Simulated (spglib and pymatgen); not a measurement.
**Ba2TiVS6 in P-3m1**

Space group P-3m1 (No. 164); a = b = 6.8116 Å, c = 5.6644 Å, α = β = 90.00°, γ = 120.00°

| atom | site | symmetry | x | y | z |
|---|---|---|---|---|---|
| Ba | 2d | 3m. | 0.6667 | 0.3333 | 0.2479 |
| Ti | 1b | -3m. | 0.0000 | 0.0000 | 0.5000 |
| V | 1a | -3m. | 0.0000 | 0.0000 | 0.0000 |
| S | 6i | .m. | 0.1650 | 0.3300 | 0.2428 |

Task: Describe the stacking of atomic layers parallel to (012) and the surface mesh of an ideal cut.

Result: Surface mesh 6.812 Å × 13.087 Å, angle 90.0°, area 89.15 Å². The stacking repeats (up to a lateral shift) every 2.553 Å. Layers (atoms within 0.1 Å grouped), per mesh:

```tsv
layer	height (Å)	atoms	gap to next (Å)
1	0.00	S2	0.37
2	0.37	S Ba	0.45
3	0.82	Ti V	0.45
4	1.27	Ba S	0.37
5	1.64	S2	0.92
```

Coordinates from mp-1228354 of the Materials Project (computed, not measured). Analysis: spglib and pymatgen, 0.01 Å.
